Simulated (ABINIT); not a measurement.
Input and output of a self-consistent single point for CaF2 (Fm-3m, 3 atoms in the cell) (ABINIT).

Level of theory: PBE, norm-conserving pseudopotentials (PseudoDojo nc-sr-05 PBE standard) (plane waves; ABINIT).

The change in words: lattice scaled by 0.98. Reference geometry:
```yaml
crystal:
  lattice:
    - [0.00000, 2.76522, 2.76522]
    - [2.76522, 0.00000, 2.76522]
    - [2.76522, 2.76522, 0.00000]
  atoms:
    - { symbol: Ca, position: [0.00000, 0.00000, 0.00000] }
    - { symbol: F, position: [0.25000, 0.25000, 0.25000] }
    - { symbol: F, position: [0.75000, 0.75000, 0.75000] }
```

Reference input (self-consistent single point, DFT, PBE, plane waves, norm-conserving pseudopotentials (PseudoDojo nc-sr-05 PBE standard)): pseudos = [Ca.upf, F.upf]; ecut = 1143 eV; occopt = 3; tsmear = 0.00036749 Ha; ngkpt = 8 8 8; nshiftk = 1; shiftk = 0 0 0; potentials = PseudoDojo nc-sr-05 PBE standard; nband = 17; kptopt = 1; nstep = 60; tolvrs = 1e-12. This run's input differs from it in these lines:

```diff
@@ -3,6 +3,6 @@
 pseudos "Ca.upf, F.upf"
-acell 3.9106073843 3.9106073843 3.9106073843 Angstrom
+acell 3.8323957175 3.8323957175 3.8323957175 Angstrom
 rprim
          0.0000000000    0.7071067812    0.7071067812
-         0.7071067812    0.0000000000    0.7071067812
+         0.7071067812   -0.0000000000    0.7071067812
          0.7071067812    0.7071067812    0.0000000000
@@ -14,4 +14,4 @@
          0.0000000000    0.0000000000    0.0000000000
-         1.3826085000    1.3826085000    1.3826085000
-         4.1478255000    4.1478255000    4.1478255000
+         1.3549565000    1.3549565000    1.3549565000
+         4.0648695000    4.0648695000    4.0648695000
       Angstrom
```

Output, abridged:

```
--- !BeginCycle
solver: {iscf: 7, nstep: 60, nline: 4, wfoptalg: 0, }
tolerances: {tolvrs: 1.00E-12, }
...

     iter   Etot(hartree)      deltaE(h)  residm     vres2
 ETOT  1  -88.158459353921    -8.816E+01 1.191E-01 3.846E+02
 ETOT  2  -88.181272530095    -2.281E-02 1.459E-02 4.302E+02
 ETOT  3  -88.283639359111    -1.024E-01 5.834E-03 7.696E+00
 ETOT  4  -88.284917013066    -1.278E-03 1.822E-03 1.541E-01
 ETOT  5  -88.284926080448    -9.067E-06 2.595E-03 1.828E-02
   [... 2 lines left out ...]
 ETOT  8  -88.284926951178    -6.364E-10 1.109E-02 5.424E-08
 ETOT  9  -88.284926951193    -1.512E-11 3.239E-03 3.057E-09
 ETOT 10  -88.284926951192     1.123E-12 4.225E-04 7.896E-11
 ETOT 11  -88.284926951195    -2.700E-12 2.190E-04 5.678E-13
 At SCF step   11       vres2   =  5.68E-13 < tolvrs=  1.00E-12 =>converged.

 Cartesian components of stress tensor (hartree/bohr^3)
  sigma(1 1)= -1.36091333E-04  sigma(3 2)=  0.00000000E+00
  sigma(2 2)= -1.36091333E-04  sigma(3 1)=  0.00000000E+00
  sigma(3 3)= -1.36091333E-04  sigma(2 1)=  0.00000000E+00

 ----iterations are completed or convergence reached----

 reduced coordinates (array xred) for    3 atoms
       0.000000000000      0.000000000000      0.000000000000
       0.250000000000      0.250000000000      0.250000000000
       0.750000000000      0.750000000000      0.750000000000
 cartesian forces (eV/Angstrom) at end:
    1      0.00000000000000    -0.00000000000000    -0.00000000000000
    2     -0.00000000000000     0.00000000000000    -0.00000000000000
   [... lines left out ...]
 Fermi (or HOMO) energy (hartree) =   0.26130   Average Vxc (hartree)=  -0.36060
 Fermi (or HOMO) energy (eV) =   7.11044   Average Vxc (eV)=  -9.81245
   [... lines left out ...]
total_energy        : -8.82849269511950E+01
total_energy_eV     : -2.40235503632103E+03
band_energy         : -8.53455806078860E+00
...

-Cartesian components of stress tensor (GPa)         [Pressure=  4.0039E+00 GPa]
- sigma(1 1)= -4.00394459E+00  sigma(3 2)=  0.00000000E+00
- sigma(2 2)= -4.00394459E+00  sigma(3 1)=  0.00000000E+00
- sigma(3 3)= -4.00394459E+00  sigma(2 1)=  0.00000000E+00

 Calculation completed.
```

The run converged in 11 iterations. Against the reference run the free energy goes up by 6.9 meV/atom, the pressure goes from -1.08 to 4.00 GPa and the gap on the mesh goes from 7.109 to 7.473 eV.

The starting cell has typed, rounded lattice constants, without a prior relaxation at this level. Its lattice was rescaled by a random factor within 2.5 % of one. For this run, on top of that: lattice scaled by 0.98. With a pressure of about 4 GPa the cell is away from its equilibrium volume at this level.

Cost on one core of a shared machine: roughly 60 s.
